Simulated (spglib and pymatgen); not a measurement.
The cell below is in an arbitrary setting: basis, origin, orientation and order of atoms are not standard.

```
TlFeSe2
1.0
   -7.21368     1.17607     0.93690
   -6.24696    -2.95105    -2.56221
    3.83993    -3.19266     4.82655
Fe Se Tl
2 4 2
Direct
  0.00017   0.83679   0.78513
  0.49719   0.33977   0.78513
  0.08409   0.42369   0.54408
  0.78434   0.12394   0.56378
  0.71302   0.05262   0.00648
  0.41327   0.75287   0.02618
  0.43530   0.77490   0.51985
  0.06206   0.40166   0.05041
```

Q: Determine the space group and list the independent atoms.

A: Monoclinic, point group 2/m, Pearson symbol mS16; the primitive cell holds 8 atoms. Sites, in one of the equivalent choices of origin:

Space group C2/m (No. 12); a = 12.8239 Å, b = 5.4965 Å, c = 6.9450 Å, α = γ = 90.00°, β = 118.58°

```
atom  site  symmetry       x       y       z
----  ----  --------  ------  ------  ------
Tl      4i         m  0.1866  0.0000  0.6385
Fe      4g         2  0.0000  0.2485  0.0000
Se      4i         m  0.0357  0.5000  0.2927
Se      4i         m  0.1646  0.0000  0.0881
```

Structure: Materials Project mp-9810, relaxed with DFT. Worked out with spglib and pymatgen to 0.01 Å.
